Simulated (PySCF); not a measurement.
C2HO2, doublet, geometry from GFN2-xTB; CCSD(T)/def2-SVP run with PySCF.

PySCF was given this input:
```python
from pyscf import gto, scf, cc

mol = gto.Mole()
mol.atom = '''
    C     0.30015245    0.57654307   -0.00320973
    C    -0.04616333   -0.74099440    0.01074143
    O     0.81661887    1.61515168   -0.00946412
    O    -1.12307586   -1.33031135   -0.00098104
    H     0.92772123   -1.29201474    0.03837103
'''
mol.basis = 'def2-svp'
mol.spin = 1
mol.verbose = 4
mol.max_memory = 1800
mol.build()

mf = scf.UHF(mol)
mf.kernel()

mycc = cc.CCSD(mf, frozen=4)
mycc.kernel()
et = mycc.ccsd_t()
print('E(CCSD(T)) = %.10f' % (mycc.e_tot + et))
```

What the program printed (banner, timings and long lists left out):

```
PySCF version 2.14.0

[INPUT] verbose = 4
[INPUT] num. atoms = 5
[INPUT] num. electrons = 29
[INPUT] charge = 0
[INPUT] spin (= nelec alpha-beta = 2S) = 1
[INPUT] symmetry False subgroup None
[INPUT] Mole.unit = angstrom
[INPUT] Symbol           X                Y                Z      unit          X                Y                Z       unit  Magmom
[INPUT]  1 C      0.300152450000   0.576543070000  -0.003209730000 AA    0.567205926117   1.089508501316  -0.006065510634 Bohr   0.0
[INPUT]  2 C     -0.046163330000  -0.740994400000   0.010741430000 AA   -0.087236050698  -1.400276475836   0.020298360886 Bohr   0.0
[INPUT]  3 O      0.816618870000   1.615151680000  -0.009464120000 AA    1.543186012452   3.052194324831  -0.017884594810 Bohr   0.0
[INPUT]  4 O     -1.123075860000  -1.330311350000  -0.000981040000 AA   -2.122305792510  -2.513924111900  -0.001853896917 Bohr   0.0
[INPUT]  5 H      0.927721230000  -1.292014740000   0.038371030000 AA    1.753139044645  -2.441554007501   0.072510737817 Bohr   0.0

nuclear repulsion = 94.9375963020027
number of shells = 27
number of NR pGTOs = 103
number of NR cGTOs = 61
basis = def2-svp
ecp = {}

******** <class 'pyscf.scf.uhf.UHF'> ********
method = UHF
initial guess = minao
damping factor = 0
level_shift factor = 0
DIIS = <class 'pyscf.scf.diis.CDIIS'>
diis_start_cycle = 1
diis_space = 8
diis_damp = 0
SCF conv_tol = 1e-09
SCF conv_tol_grad = None
SCF max_cycles = 50
direct_scf = True
direct_scf_tol = 1e-13
number electrons alpha = 15  beta = 14
Set gradient conv threshold to 3.16228e-05
init E= -226.528273103636

cycle= 1 E= -225.548736361262  delta_E= 0.98  |g|= 0.691  |ddm|= 1.83
cycle= 2 E= -225.623735517546  delta_E= -0.075  |g|= 0.629  |ddm|= 1.14
cycle= 3 E= -225.773830685419  delta_E= -0.15  |g|= 0.0635  |ddm|= 0.523
cycle= 4 E= -225.779398396746  delta_E= -0.00557  |g|= 0.0399  |ddm|= 0.101
cycle= 5 E= -225.782603183081  delta_E= -0.0032  |g|= 0.0319  |ddm|= 0.0783
cycle= 6 E= -225.785116189491  delta_E= -0.00251  |g|= 0.0222  |ddm|= 0.0882
cycle= 7 E= -225.787498800123  delta_E= -0.00238  |g|= 0.00976  |ddm|= 0.136
cycle= 8 E= -225.787839794503  delta_E= -0.000341  |g|= 0.00457  |ddm|= 0.0401
cycle= 9 E= -225.787921565118  delta_E= -8.18e-05  |g|= 0.00223  |ddm|= 0.0199
cycle= 10 E= -225.787938600552  delta_E= -1.7e-05  |g|= 0.00113  |ddm|= 0.00857
cycle= 11 E= -225.787943072748  delta_E= -4.47e-06  |g|= 0.000614  |ddm|= 0.00471
cycle= 12 E= -225.787944405993  delta_E= -1.33e-06  |g|= 0.000396  |ddm|= 0.00213
cycle= 13 E= -225.787945030407  delta_E= -6.24e-07  |g|= 0.000294  |ddm|= 0.0013
cycle= 14 E= -225.787945451306  delta_E= -4.21e-07  |g|= 0.000214  |ddm|= 0.00135
cycle= 15 E= -225.787945714167  delta_E= -2.63e-07  |g|= 0.000111  |ddm|= 0.0013
cycle= 16 E= -225.787945780948  delta_E= -6.68e-08  |g|= 4.72e-05  |ddm|= 0.000743
cycle= 17 E= -225.787945789651  delta_E= -8.7e-09  |g|= 2.24e-05  |ddm|= 0.000247
cycle= 18 E= -225.787945791133  delta_E= -1.48e-09  |g|= 8.14e-06  |ddm|= 0.0001
cycle= 19 E= -225.787945791295  delta_E= -1.62e-10  |g|= 4.36e-06  |ddm|= 3.02e-05
Extra cycle  E= -225.787945791319  delta_E= -2.45e-11  |g|= 3.24e-06  |ddm|= 7.69e-06
converged SCF energy = -225.787945791319  <S^2> = 0.84668923  2S+1 = 2.0944586

******** <class 'pyscf.cc.uccsd.UCCSD'> ********
CC2 = 0
CCSD nocc = (np.int64(11), np.int64(10)), nmo = (57, 57)
frozen orbitals 4
max_cycle = 50
direct = 0
conv_tol = 1e-07
conv_tol_normt = 1e-06
diis_space = 6
diis_start_cycle = 0
diis_start_energy_diff = 1e+09
Init t2, MP2 energy = -0.581335229868891
Init E_corr(UCCSD) = -0.581335229878378
cycle = 1  E_corr(UCCSD) = -0.576633737042988  dE = 0.00470149284  norm(t1,t2) = 0.128066
cycle = 2  E_corr(UCCSD) = -0.598523752072359  dE = -0.021890015  norm(t1,t2) = 0.0460478
cycle = 3  E_corr(UCCSD) = -0.598414626004547  dE = 0.000109126068  norm(t1,t2) = 0.0327757
cycle = 4  E_corr(UCCSD) = -0.60415698738769  dE = -0.00574236138  norm(t1,t2) = 0.0185212
cycle = 5  E_corr(UCCSD) = -0.60451361647796  dE = -0.00035662909  norm(t1,t2) = 0.0059096
cycle = 6  E_corr(UCCSD) = -0.60418155744026  dE = 0.000332059038  norm(t1,t2) = 0.00318361
cycle = 7  E_corr(UCCSD) = -0.604245030567664  dE = -6.34731274e-05  norm(t1,t2) = 0.00151884
cycle = 8  E_corr(UCCSD) = -0.604329096082949  dE = -8.40655153e-05  norm(t1,t2) = 0.000674209
cycle = 9  E_corr(UCCSD) = -0.604330462982165  dE = -1.36689922e-06  norm(t1,t2) = 0.000322717
cycle = 10  E_corr(UCCSD) = -0.604326792775487  dE = 3.67020668e-06  norm(t1,t2) = 0.00010508
cycle = 11  E_corr(UCCSD) = -0.604325268546922  dE = 1.52422856e-06  norm(t1,t2) = 4.52575e-05
cycle = 12  E_corr(UCCSD) = -0.604323804252086  dE = 1.46429484e-06  norm(t1,t2) = 1.94846e-05
cycle = 13  E_corr(UCCSD) = -0.604323031895624  dE = 7.72356462e-07  norm(t1,t2) = 9.3555e-06
cycle = 14  E_corr(UCCSD) = -0.604322897302285  dE = 1.3459334e-07  norm(t1,t2) = 4.92419e-06
cycle = 15  E_corr(UCCSD) = -0.604322838788888  dE = 5.85133961e-08  norm(t1,t2) = 1.96755e-06
cycle = 16  E_corr(UCCSD) = -0.604322915369871  dE = -7.65809822e-08  norm(t1,t2) = 1.01967e-06
cycle = 17  E_corr(UCCSD) = -0.604322928435951  dE = -1.30660803e-08  norm(t1,t2) = 4.89342e-07
UCCSD converged
E(UCCSD) = -226.3922687197553  E_corr = -0.6043229284359509
UCCSD(T) correction = -0.0218475447023478
E(CCSD(T)) = -226.4141162645
```
